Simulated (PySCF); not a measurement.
Gas-phase reaction: InF + 2 CF3 → InF3 + C2F4

Computed with PySCF and rigid-rotor harmonic-oscillator thermochemistry at 1 bar. † marks an energy on the PBE0/def2-TZVP geometry and frequencies. MP2 and CCSD(T) freeze the core. Open shells (unrestricted): CF3 (multiplicity 2); the rest are closed-shell singlets. B3LYP is the form with VWN-RPA correlation. In: scalar-relativistic def2 core potential, no spin-orbit coupling. MP2 isn't extrapolated to the basis-set limit; its ΔH°(298 K) is -251.6 kJ in def2-SVP and -248.1 kJ in def2-TZVPP. CCSD(T) isn't extrapolated to the basis-set limit; its ΔH°(298 K) is -220.5 kJ in def2-SVP and -242.2 kJ in def2-TZVPP. The harmonic model lacks anharmonicity and excited electronic states, which grow with temperature; levels with a mode under 35 cm⁻¹ are left out.

ΔH° and ΔS° at 298 K: B3LYP/def2-TZVP† -207 kJ, -157 J/K; CCSD(T)/def2-TZVPP† -242 kJ, -157 J/K; MP2/def2-TZVPP† -248 kJ, -157 J/K; PBE/def2-TZVP† -221 kJ, -157 J/K; PBE0/def2-QZVP† -219 kJ, -157 J/K; PBE0/def2-SVP† -176 kJ, -157 J/K.

Problem. With the heat capacities included, give log10 K (1 bar) at 500, 800, 1000, 1400, 1600 K from B3LYP/def2-TZVP†, CCSD(T)/def2-TZVPP†, MP2/def2-TZVPP†, PBE/def2-TZVP†, PBE0/def2-QZVP†, PBE0/def2-SVP†.

Solution. 
```
T (K)  B3LYP/def2-TZVP†  CCSD(T)/def2-TZVPP†  MP2/def2-TZVPP†  PBE/def2-TZVP†  PBE0/def2-QZVP†  PBE0/def2-SVP†
-----  ----------------  -------------------  ---------------  --------------  ---------------  --------------
500                13.6                 17.2             17.8            15.0             14.8            10.3
800                 5.6                  7.9              8.3             6.5              6.4             3.6
1000                3.0                  4.9              5.2             3.8              3.6             1.4
1400                0.1                  1.4              1.6             0.6              0.6            -1.0
1600               -0.8                  0.4              0.6            -0.3             -0.4            -1.8
```
